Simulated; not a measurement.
# K3SBr (built on the sites of a database entry of K3BrO): a soft mode frozen in

Aim: this structure of K3SBr (built on the sites of a database entry of K3BrO) is to be tested for unstable modes, and one is followed downhill.

Main program and level: unnamed code; DFT PBEsol, scalar-relativistic, plane waves, PAW.

This is a report of a sequence of runs, with most program output left out.

The structure was built from a prototype and need not be the compound's stable phase.

## Step 1: Starting point

It takes space group Pm-3m (No. 221, cubic). Conventional cell: a = 5.901 Å, b = 5.901 Å, c = 5.901 Å, α = 90.00°, β = 90.00°, γ = 90.00°. Nearest to K lie 2 S at 2.95 Å and 4 Br at 4.17 Å and 8 K at 4.17 Å. Nearest to Br lie 12 K at 4.17 Å. Nearest to S lie 6 K at 2.95 Å. Farther neighbours and most contacts between anions are not listed.

## Step 2: Response at finite wavevector

The cell comes from relaxations at this level that are not shown. Stability and thermal properties need the whole zone. Linear response on a 2×2×2 q mesh gives force constants as far as a supercell of that size would, and the tensors from the zone-centre run are typed in so that the long-range dipole term is interpolated apart.

input.yaml reads:

```yaml
crystal:
  lattice:
    - [5.9008926545, 0.0, 0.0]
    - [0.0, 5.9008926545, 0.0]
    - [0.0, 0.0, 5.9008926545]
  atoms:
    - { symbol: K, position: [0.0, 0.0, 0.5] }
    - { symbol: K, position: [0.0, 0.5, 0.0] }
    - { symbol: K, position: [0.5, 0.0, 0.0] }
    - { symbol: Br, position: [0.5, 0.5, 0.5] }
    - { symbol: S, position: [0.0, 0.0, 0.0] }
kpoints:
  mp_grid: { grid: [4, 4, 4] }
hamiltonian:
  xc: pbesol
scf:
  occupations: { method: fixed }
output:
  eigenvalues: true
phonons:
  method: dfpt
  qmesh: [2, 2, 2]
  temperatures: { t_max: 1000, t_step: 50 }
  qpath:
    path:
      - [[0.0, 0.0, 0.0], [0.0, 0.5, 0.0], [0.5, 0.5, 0.0], [0.0, 0.0, 0.0], [0.5, 0.5, 0.5], [0.0, 0.5, 0.0]]
      - [[0.5, 0.5, 0.5], [0.5, 0.5, 0.0]]
    npoints: 10
  non_analytic_term:
    high_frequency_dielectric_tensor: [[2.7269, 0.0, 0.0], [0.0, 2.7269, 0.0], [0.0, 0.0, 2.7269]]
    born_effective_charges:
      - { species: K, tensor: [[1.0038, 0.0, 0.0], [0.0, 1.0038, 0.0], [0.0, 0.0, 1.277]] }
      - { species: K, tensor: [[1.0038, 0.0, 0.0], [0.0, 1.277, 0.0], [0.0, 0.0, 1.0038]] }
      - { species: K, tensor: [[1.277, 0.0, 0.0], [0.0, 1.0038, 0.0], [0.0, 0.0, 1.0038]] }
      - { species: Br, tensor: [[-1.3179, 0.0, 0.0], [0.0, -1.3179, 0.0], [0.0, 0.0, -1.3179]] }
      - { species: S, tensor: [[-1.9668, 0.0, 0.0], [0.0, -1.9668, 0.0], [0.0, 0.0, -1.9668]] }
    source: "zone-centre run at this cell"
```

Command:

```console
> dft run input.yaml --threads 8 --pin off --max-ram 14336MiB --backend cpu --events-out ev --progress --plain --runs-dir out
```

Elapsed: 40 s, on 8 threads of Arm Neoverse V2, shared host; peak memory 1 GiB; 4.8 min of CPU time.

This step gave:

```
gap on the k-mesh                                       : 1.707 eV
volume per atom                                         : 41.09 Å³
sum-rule residual before enforcement                    : 9.32e-5 eV/Å²
lowest frequency on the path                            : -59.21 cm⁻¹
point group                                             : m-3m
highest frequency on the path or at a solved wavevector : 269.6 cm⁻¹
highest optical mode at the zone centre (no LO-TO term) : 241.9 cm⁻¹
lowest optical zone-centre mode                         : -50.9 cm⁻¹
lowest mode on the q mesh (acoustic modes at Γ apart)   : -59.21 cm⁻¹
```

Frequencies (cm⁻¹) solved at each irreducible wavevector; negative means imaginary. Frequencies by wavevector, by row:

```csv
q in reciprocal lattice units,star,mode 1,mode 2,mode 3,mode 4,mode 13,mode 14,mode 15
0 0 0,1,-50.9,-50.9,-50.9,-32.4,241.9,241.9,241.9
0 0 -0.5,3,-46.1,-46.1,-31.2,-31.2,216.9,242.1,242.1
0 -0.5 -0.5,3,-58.9,-52.5,-52.5,-24.5,206.1,206.1,242.3
-0.5 -0.5 -0.5,1,-59.2,-59.2,-59.2,-49.9,205.9,205.9,211.1
```

Interpolated from a 2×2×2 q mesh, with the LO-TO term (at Γ the limit along the path; where Γ stands inside the path, tables give the limit on arrival). The phonon branches at the labelled points (cm⁻¹):

```
    point  branch 1  branch 2  branch 3  branch 4  branch 12  branch 13  branch 14  branch 15
        Γ       -51       -51       -32       -32        101        242        242        270
  halfway       -49       -49       -30       -30        135        242        242        254
        X       -46       -46       -31       -31        193        217        242        242
  halfway       -55       -43       -43       -40        188        211        237        242
        M       -59       -52       -52       -24        205        206        206        242
  halfway       -54       -45       -43       -31        136        228        242        252
        Γ       -51       -51       -32       -32        101        242        242        270
  halfway       -51       -51       -49       -35        138        228        228        252
        R       -59       -59       -59       -50        206        206        206        211
  halfway       -54       -52       -44       -44        186        208        229        242
        X       -46       -46       -31       -31        193        217        242        242
jump to R       -59       -59       -59       -50        206        206        206        211
  halfway       -59       -54       -54       -44        199        206        206        236
        M       -59       -52       -52       -24        205        206        206        242
```

Symmetry leaves 4 wavevectors to solve. The lowest mode among them, the acoustic zeros apart, lies at q = (-0.5, -0.5, -0.5) and is imaginary, 59.2i cm⁻¹, so the energy falls along it.

## Step 3: The mode frozen in, largest atomic shift 0 Å

The mode followed lies at q = (0, -0.5, -0.5) with frequency 58.9i cm⁻¹, one of the unstable modes though not the softest. At small amplitude the distorted cell has space group no. 127 by a symmetry search on the positions. The undistorted cell that holds it gives the zero of energy on the same k mesh.

System of this step: K3SBr (built on the sites of a database entry of K3BrO). It takes space group Pm-3m (No. 221, cubic). The conventional cell has a = 5.901 Å, b = 5.901 Å, c = 5.901 Å, α = 90.00°, β = 90.00°, γ = 90.00°. Nearest to K lie 2 S at 2.95 Å and 8 K at 4.17 Å and 4 Br at 4.17 Å. Nearest to K lie 2 S at 2.95 Å and 4 Br at 4.17 Å and 8 K at 4.17 Å. Br has 12 K at 4.17 Å nearest. Nearest to S lie 6 K at 2.95 Å. Farther neighbours and most contacts between anions are not listed.

input.yaml reads:

```yaml
crystal:
  lattice:
    - [-5.9008926545, 0.0, 0.0]
    - [0.0, -5.9008926545, -5.9008926545]
    - [0.0, -5.9008926545, 5.9008926545]
  atoms:
    - { symbol: K, position: [0.0, 0.75, 0.25] }
    - { symbol: K, position: [0.0, 0.25, 0.75] }
    - { symbol: K, position: [0.0, 0.75, 0.75] }
    - { symbol: K, position: [0.0, 0.25, 0.25] }
    - { symbol: K, position: [0.5, 0.0, 0.0] }
    - { symbol: K, position: [0.5, 0.5, 0.5] }
    - { symbol: Br, position: [0.5, 0.0, 0.5] }
    - { symbol: Br, position: [0.5, 0.5, 0.0] }
    - { symbol: S, position: [0.0, 0.5, 0.5] }
    - { symbol: S, position: [0.0, 1.0, 1.0] }
kpoints:
  mp_grid: { grid: [4, 4, 4] }
hamiltonian:
  xc: pbesol
scf:
  occupations: { method: gaussian, width: 0.02 }
output:
  forces: true
  stress: true
  eigenvalues: true
```

Wall time 2.5 s (8 threads); peak memory 1.3 GiB; 18 s of CPU time.

This step gave:

- pressure: 0.006697 GPa
- energy from the undistorted cell: 0 meV/atom

At this level the gap is 1.71 eV on the k-mesh of the self-consistent run, which can miss the band edges.

## Step 4: The mode frozen in, largest atomic shift 0.6 Å

The atoms are moved along the unstable eigenvector, the largest shift by 0.6 Å, with the cell fixed.

input.yaml, the sections that differ from step 3:

```yaml
crystal:
  lattice:
    - [-5.9008926545, 0.0, 0.0]
    - [0.0, -5.9008926545, -5.9008926545]
    - [0.0, -5.9008926545, 5.9008926545]
  atoms:
    - { symbol: K, position: [0.0, 0.6991602343, 0.1991602343] }
    - { symbol: K, position: [0.0, 0.3008397657, 0.8008397657] }
    - { symbol: K, position: [0.0, 0.8008397657, 0.6991602343] }
    - { symbol: K, position: [0.0, 0.1991602343, 0.3008397657] }
    - { symbol: K, position: [0.5, 0.0, 0.0] }
    - { symbol: K, position: [0.5, 0.5, 0.5] }
    - { symbol: Br, position: [0.5, 0.0, 0.5] }
    - { symbol: Br, position: [0.5, 0.5, 0.0] }
    - { symbol: S, position: [0.0, 0.5, 0.5] }
    - { symbol: S, position: [0.0, 1.0, 1.0] }
# kpoints, hamiltonian, scf, output: as in step 3
```

Elapsed: 2.5 s, on 8 threads; peak memory 1.3 GiB.

Numbers from this step:

- pressure: -0.3718 GPa
- gap on the k-mesh: 1.676 eV
- energy from the undistorted cell: -28.02 meV/atom

The energy, extrapolated to zero smearing, is -28.02 meV/atom against the undistorted cell.

The run ends at a pressure of -0.37 GPa, with forces up to 0.17 eV/Å.

## Step 5: Energy along the mode, all amplitudes (two of the runs are shown above)

An imaginary frequency means negative curvature, so the energy should fall and then rise again as anharmonic terms take over.

This step gave:

```yaml
depth_at_the_lowest_point_sampled: 28.02 meV/atom
largest_atomic_shift_at_that_point: 0.6 Å
```

Table of energy from the parent by largest atomic shift:

```
largest atomic shift (Å)  energy from the parent (meV/atom)
                   0.000                                  0
                   0.040                             -0.159
                   0.080                             -0.636
                   0.140                              -1.93
                   0.220                              -4.68
                   0.320                              -9.55
                   0.450                              -17.6
                   0.600                              -28.0
```

Displacement at unit largest shift by atom:

```
atom  x (Å)  y (Å)  z (Å)  size
  K1   0.00   1.00   0.00  1.00
  K2   0.00  -1.00   0.00  1.00
  K3   0.00   0.00  -1.00  1.00
  K4   0.00   0.00   1.00  1.00
  K5   0.00   0.00   0.00  0.00
  K6   0.00   0.00   0.00  0.00
 Br7   0.00   0.00   0.00  0.00
 Br8   0.00   0.00   0.00  0.00
  S9   0.00   0.00   0.00  0.00
 S10   0.00   0.00   0.00  0.00
```

The lowest of the steps tried is the last one, at 0.6 Å, 28.0 meV/atom below the parent; the bottom of the well need not coincide with a step.

## Step 6: Relaxation from the frozen mode

Starting from the lowest point found, all atoms and the cell are let go, so that strain and other modes of the same symmetry can join in.

input.yaml: that of step 4 with these lines changed.

```diff
@@ -21,3 +21,3 @@
 scf:
-  occupations: { method: gaussian, width: 0.02 }
+  occupations: { method: fixed }
 output:
@@ -26 +26,6 @@
   eigenvalues: true
+relax:
+  adjacent_minimum: "off"
+  f_tol: 0.002
+  max_steps: 120
+  cell: { stress_tol: 0.03 }
```

It took 19 s on 8 threads; peak memory 1.3 GiB.

Step by step:

| step | energy less that of the first step (eV) | largest force component (eV/Å) | pressure (GPa) | volume (Å³) |
| --- | --- | --- | --- | --- |
| 1 | 0.0000 | 0.1709 | -0.37 | 410.94 |
| 2 | -0.0791 | 0.1685 | -0.33 | 405.54 |
| 3 | -0.2115 | 0.1065 | -0.14 | 392.05 |
| 4 | -0.2600 | 0.0456 | -0.07 | 381.30 |
| 5 | -0.2657 | 0.0058 | 0.01 | 379.51 |
| 6 | -0.2660 | 0.0001 | -0.01 | 379.31 |
| 7* | -0.2654 | 0.0002 | -0.01 | 379.31 |

Relaxation steps marked * repeat the geometry before them on a plane-wave basis chosen anew for their cell, so energy and pressure can jump there.

The run keeps the 16 symmetry operations that it works with, so distortions that break them were not tested.

```csv
cell as run,before,after,change
a (Å),5.901,5.924,+0.4 %
b (Å),8.345,8.002,-4.1 %
c (Å),8.345,8.002,-4.1 %
volume (Å³/atom),41.09,37.93,-7.7 %
```

The atoms that moved most (Å, as changes of fractional coordinates times the final cell):

| atom | dx | dy | dz | length |
| --- | --- | --- | --- | --- |
| K1 | 0.000 | 0.439 | 0.000 | 0.439 |
| K2 | 0.000 | -0.439 | 0.000 | 0.439 |
| K3 | 0.000 | 0.000 | -0.439 | 0.439 |
| K4 | 0.000 | 0.000 | 0.439 | 0.439 |

The relaxed structure:

```
K Br S
1.0
    -5.92378    0.00000    0.00000
     0.00000   -5.65827   -5.65827
     0.00000   -5.65827    5.65827
K Br S
6 2 2
Direct
  0.00000 0.66041 0.16041
  0.00000 0.33959 0.83959
  0.00000 0.83959 0.66041
  0.00000 0.16041 0.33959
  0.50000 0.00000 0.00000
  0.50000 0.50000 0.50000
  0.50000 0.00000 0.50000
  0.50000 0.50000 0.00000
  0.00000 0.50000 0.50000
  0.00000 0.00000 0.00000
```

This step gave:

| Item | Value |
| --- | --- |
| pressure | -0.008406 GPa |
| gap on the k-mesh | 1.769 eV |
| volume per atom | 37.93 Å³ |

The distorted start has space group P4/mbm; the relaxation ends in P4/mbm.

## Step 7: The phases reached

The phases reached along the modes that were followed are set side by side.

Energies are those of the first relaxation, on the mesh of the frozen mode; space group, volume and gap are those of the last relaxation. Phases, by row:

```
                  mode frozen in  space group  energy from parent (meV/atom)  volume (Å³/atom)  gap on mesh (eV)  lowest zone-centre optical mode (cm⁻¹)  largest shift (Å)
                          parent        Pm-3m                              0             41.09             1.707                                       –                  –
q = (-0.5, -0.5, -0.5), 59i cm⁻¹       I4/mcm                         -54.82             37.95             1.768                                       –              1.013
q = (-0.5, -0.5, -0.5), 59i cm⁻¹         R-3c                         -66.43             38.54             1.807                                       –              0.891
q = (-0.5, -0.5, -0.5), 59i cm⁻¹         Imma                         -76.12             38.27             1.794                                       –              1.081
   q = (0, -0.5, -0.5), 59i cm⁻¹       P4/mbm                         -54.56             37.93             1.769                                       –              1.014
```

## Step 8: Outcome

```
unstable mode of the parent                                                      : q = (0, -0.5, -0.5), 59i cm⁻¹
depth at the lowest point sampled                                                : 28.0 meV/atom
largest atomic shift at that point                                               : 0.6 Å
space group reached (within 0.01 Å)                                              : P4/mbm
energy gained over the parent (first relaxation, on the mesh of the frozen mode) : 54.6 meV/atom
volume per atom, phase reached                                                   : 37.9 Å³
gap on the k-mesh, phase reached                                                 : 1.77 eV
```

Along this mode the structure falls into P4/mbm, 54.6 meV/atom below the parent. At the parent's cell the well is 28.02 meV/atom deep on the steps tried, with its lowest point at a shift of 0.6 Å. That is the last step tried, so the steps alone don't bracket the bottom of the well. Relaxing atoms and cell changes the gain by +26.54 meV/atom against the lowest step (energies at zero smearing). The modes of the phase reached were not computed on this path. Of the 4 patterns followed to their end from this parent, this one ends 21.6 meV/atom above the lowest, Imma. Another end point lies within 1 meV/atom; how such a difference moves with mesh and cutoff was not tested. Each path keeps the symmetry of its pattern, so a lower phase may lie along a pattern not tried. The starting cell was built on a prototype and not taken from a measurement, so the phase need not exist.

[Logs are printed without paths, hosts, clocks, repeated set-up lines and the standing remarks that a program may print on its own settings, such as how far it seeks lower states.]

[Hosts, paths, dates, database ids (printed as entryN), source tags and the programs' standing remarks are cut or masked in the printed files.]
